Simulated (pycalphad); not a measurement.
Mg-Al-Li at 277 °C

All values are pycalphad results on the COST 507 light-alloy database (1999) (1 atm), not direct measurements. The data set is of 1999 and partly superseded. Phase fractions are per mole of atoms.

Task: Which three-phase equilibria does the isothermal section hold for x(Al) up to 0.12 and x(Li) up to 0.12?

Result: 
```csv
three-phase field,"corner 1 (Al, Li in wt.%)","corner 2 (Al, Li in wt.%)","corner 3 (Al, Li in wt.%)"
ALLI + ALMG_GAMMA + hcp,"79.5, 19.6","43.8, none","6.6, 0.52"
```
Found on a grid of 20 by 20 compositions; narrower fields can be missed.

Database names, with the compositions (at.%) that they take in these runs: ALMG_GAMMA: Mg 59 Al 41; ALLI: Al 47-51 Li 49 Mg 1-3. An entry "none" or "no" means that the model of the phase leaves that element out.
